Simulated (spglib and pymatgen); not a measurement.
# NaMgSO$_{4}$F: one structure

```yaml
crystal:
  lattice:
    - [3.38632, -4.32147, 0.00000]
    - [3.38632, 4.32147, 0.00000]
    - [-2.91579, 0.00000, 6.56849]
  atoms:
    - { symbol: Na, position: [0.66925, 0.33075, 0.25000] }
    - { symbol: Na, position: [0.33075, 0.66925, 0.75000] }
    - { symbol: Mg, position: [0.00000, 0.00000, 0.00000] }
    - { symbol: Mg, position: [0.00000, 0.00000, 0.50000] }
    - { symbol: S, position: [0.32156, 0.67844, 0.25000] }
    - { symbol: S, position: [0.67844, 0.32156, 0.75000] }
    - { symbol: O, position: [0.31692, 0.87162, 0.13591] }
    - { symbol: O, position: [0.68308, 0.12838, 0.86409] }
    - { symbol: O, position: [0.12838, 0.68308, 0.36409] }
    - { symbol: O, position: [0.87162, 0.31692, 0.63591] }
    - { symbol: O, position: [0.25460, 0.40678, 0.10438] }
    - { symbol: O, position: [0.74540, 0.59322, 0.89562] }
    - { symbol: O, position: [0.59322, 0.74540, 0.39562] }
    - { symbol: O, position: [0.40678, 0.25460, 0.60438] }
    - { symbol: F, position: [0.92218, 0.07782, 0.25000] }
    - { symbol: F, position: [0.07782, 0.92218, 0.75000] }
```

Task: Compute the reciprocal basis b1, b2, b3 (a_i·b_j = 2π δ_ij).

Result: rows in 1/Å:
```
 0.9277  -0.7270   0.4118
 0.9277   0.7270   0.4118
 0.0000   0.0000   0.9566
```

Zone volume 1.290 Å⁻³.

Task: Reduce the Γ-centred 10×10×8 Monkhorst–Pack mesh by symmetry and time reversal: how many points are left?

Result: 227 of 800.

The structure is the DFT-relaxed one (GGA, GGA+U or r2SCAN) of Materials Project entry mp-864766. By spglib and pymatgen, symprec 0.01 Å.
